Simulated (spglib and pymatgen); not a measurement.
PrBi in Fm-3m

```cif
data_Bi4Pr4
_chemical_formula_sum 'Pr4 Bi4'
_space_group_name_H-M_alt 'Fm-3m'
_space_group_IT_number 225
_space_group_name_Hall '-F 4 2 3'
_cell_length_a 6.56336
_cell_length_b 6.56336
_cell_length_c 6.56336
_cell_angle_alpha 90.000
_cell_angle_beta 90.000
_cell_angle_gamma 90.000
loop_
_atom_site_label
_atom_site_type_symbol
_atom_site_symmetry_multiplicity
_atom_site_Wyckoff_symbol
_atom_site_fract_x
_atom_site_fract_y
_atom_site_fract_z
_atom_site_occupancy
Pr1 Pr 4 b 0.50000 0.50000 0.50000 1
Bi1 Bi 4 a 0.00000 0.00000 0.00000 1
```

Problem. What layers does a cut along (001) meet, and what is the surface unit cell?

Solution. Surface mesh 4.641 Å × 4.641 Å, angle 90.0°, area 21.54 Å². The stacking repeats (up to a lateral shift) every 3.282 Å. Layers (atoms within 0.1 Å grouped), per mesh:

```json
[
 {"layer": "1", "height (Å)": "0.00", "atoms": "Bi Pr", "gap to next (Å)": "3.28"}
]
```

Structure: Materials Project mp-23171, relaxed with DFT. By spglib and pymatgen, symprec 0.01 Å.
